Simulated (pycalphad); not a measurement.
Computed with pycalphad from the COST 507 light-alloy database (1999), at 1 atm. No gas phase is included, though pure Ti would boil below 3577 °C. The database dates from 1999; later assessments differ in places, in temperatures and in the compounds included. Diffusion is slow at the low end, where real alloys seldom reach equilibrium.

How does the equilibrium phase assembly of W-0.1385Ti (wt.%) change on cooling from 3577 °C to 277 °C?


```csv
T (°C),phases above,phases below
3413.4,liquid,bcc + liquid
3391.0,bcc + liquid,bcc
```
Changes were sought between steps of 75 K, so a narrower field can be missed.
